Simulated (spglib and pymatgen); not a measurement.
LaYS$_{3}$: one structure

The cell below is in an arbitrary setting: basis, origin, orientation and order of atoms are not standard.

```xyz
40
Lattice="0.0000 4.0257 0.0000 6.8740 0.0000 21.3392 4.2600 0.0000 -21.3392" Properties=species:S:1:pos:R:3 pbc="T T T"
La     5.6752     0.2498     7.4706
La     3.5359     2.2627    -3.8989
La     7.7233     2.2627    -3.1904
La     5.7477     0.2498   -14.5770
La     1.1071     0.2498     2.5733
La     6.4433     2.2627    15.3576
La     8.1040     2.2627     0.9985
La     2.7678     0.2498   -11.7859
S      7.3509     2.2627     8.9708
S      2.2834     2.2627    -9.6605
S      6.4709     2.2627    18.2256
S      6.5864     2.2627     5.5501
S      6.9277     0.2498    13.2322
S      8.7596     0.2498    -5.1856
S      9.6142     0.2498     6.6854
S      9.2903     0.2498     2.9873
S      8.1019     2.2627    -8.1262
S      3.5139     0.2498     4.6496
S      4.5604     2.2627    -6.7775
S      1.8602     0.2498    -5.3990
S      5.6972     2.2627    -1.0778
S      5.3692     0.2498    -9.6413
S      4.1808     2.2627   -20.7547
S      6.1494     0.2498     2.0782
S      3.4884     2.2627     7.7502
S      8.4607     0.2498    -1.0949
S      5.0104     2.2627   -16.6725
S      5.7227     0.2498    -4.1784
S      4.6507     0.2498    10.3493
S      3.0617     2.2627     1.4935
S      4.7115     2.2627   -12.5818
S      2.6247     0.2498    -1.9784
Y      9.2057     2.2627     4.9782
Y      4.3700     0.2498     0.0041
Y      2.9717     0.2498    -7.8936
Y      4.8411     2.2627     3.5677
Y      6.8560     2.2627   -10.7530
Y      6.6151     0.2498    -7.0144
Y      6.2394     2.2627    11.4653
Y      6.8794     0.2498    19.9327
```

Task: What is the symmetry of this crystal? Give space group, standard cell and sites.

Result: Monoclinic, point group 2/m, Pearson symbol mP40; the primitive cell holds 40 atoms. Sites, in one of the equivalent choices of origin:

Space group P2₁/m (No. 11); a = 11.134 Å, b = 4.026 Å, c = 21.760 Å, α = 90.00°, β = 101.29°, γ = 90.00°

| atom | site | symmetry | x | y | z |
|---|---|---|---|---|---|
| La | 2e | m | 0.3020 | 0.2500 | 0.2336 |
| La | 2e | m | 0.9084 | 0.2500 | 0.1360 |
| La | 2e | m | 0.6908 | 0.2500 | 0.2668 |
| La | 2e | m | 0.1999 | 0.7500 | 0.5369 |
| Y | 2e | m | 0.5531 | 0.2500 | 0.5835 |
| Y | 2e | m | 0.0296 | 0.7500 | 0.3504 |
| Y | 2e | m | 0.1797 | 0.7500 | 0.0464 |
| Y | 2e | m | 0.5227 | 0.7500 | 0.0876 |
| S | 2e | m | 0.0862 | 0.2500 | 0.9636 |
| S | 2e | m | 0.2054 | 0.2500 | 0.6350 |
| S | 2e | m | 0.2546 | 0.7500 | 0.3236 |
| S | 2e | m | 0.6363 | 0.2500 | 0.0355 |
| S | 2e | m | 0.4934 | 0.7500 | 0.2205 |
| S | 2e | m | 0.2519 | 0.2500 | 0.8267 |
| S | 2e | m | 0.1246 | 0.7500 | 0.1633 |
| S | 2e | m | 0.3561 | 0.2500 | 0.4863 |
| S | 2e | m | 0.0577 | 0.2500 | 0.4437 |
| S | 2e | m | 0.9623 | 0.2500 | 0.2704 |
| S | 2e | m | 0.5467 | 0.2500 | 0.3658 |
| S | 2e | m | 0.3424 | 0.2500 | 0.0987 |

The structure is the DFT-relaxed one (GGA, GGA+U or r2SCAN) of Materials Project entry mp-1200447. Analysis: spglib and pymatgen, 0.01 Å.
